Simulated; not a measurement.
# CaMgH2I2 (P4mm): refractive index against wavelength

The refractive index of CaMgH2I2 (P4mm) along x below the direct gap (2.31 eV on the mesh) is read from one computed spectrum, n = √(Re ε). x, y and z are the Cartesian axes of the input cell.

Cell: a, b, c = 3.862, 3.862, 9.834 Å (primitive vectors), 6 atoms.

Method: PBE, independent particles, k-mesh 7×7×3 with interpolation inside its cells, Gaussian parameter 0.1 eV.

Launch of the response step: `dft run input.yaml --threads 2 --pin off --max-ram 5120MiB --backend cpu --events-out ev --progress --plain --runs-dir out`. The run took 3.5 min, on 2 threads of Arm Neoverse V1, with other jobs on the host.

```tsv
wavelength (nm)	photon energy E (eV)	n
3000	0.413	2.2417
2000	0.620	2.2476
1550	0.800	2.2548
1310	0.946	2.2622
1064	1.165	?
850	1.459	2.3000
```

In the single-oscillator model n² − 1 = E₀E_d/(E₀² − E²), so 1/(n² − 1) = E₀/E_d − E²/(E₀E_d) is linear in E².

Working, on the rows shown:

| x = E² (eV²) | y = 1/(n² − 1) |
| --- | --- |
| 0.170801 | 0.248434 |
| 0.384302 | 0.24681 |
| 0.639837 | 0.244851 |
| 0.895757 | 0.242863 |
| 2.12762 | 0.2331 |

Means: x̄ = 0.84366, ȳ = 0.24321. Σ(x − x̄)(y − ȳ) = -0.0185, Σ(x − x̄)² = 2.357. Slope = -0.0185 / 2.357 = -0.007851; intercept = ȳ − slope · x̄ = 0.24984. Turned back into n, the line misses the rows shown by at most 0.00023.

Q: Predict the last column of the withheld row from the fit.

A: At x = 1.3578 the line gives y = 0.23917, that is 2.2762. The run gave 2.2759, so the interpolation is off by 0.00029, 0.5 % of the range in the table.

Refitted with all rows, the slope is -0.007838 and the intercept 0.24984. These give E₀ = √(intercept/−slope) = 5.65 eV and E_d = E₀/intercept = 22.6 eV; E₀ is 2.4 times the direct gap. The electronic limit at long wavelengths, without lattice vibrations, is n = √(1 + 1/intercept) = 2.237. The structure is a model and need not exist. Excitons are left out and so are local fields; PBE gaps are as a rule too small. Spin-orbit coupling is left out.

[Logs are printed without paths, hosts, clocks, repeated set-up lines and the standing remarks that a program may print on its own settings, such as how far it seeks lower states.]
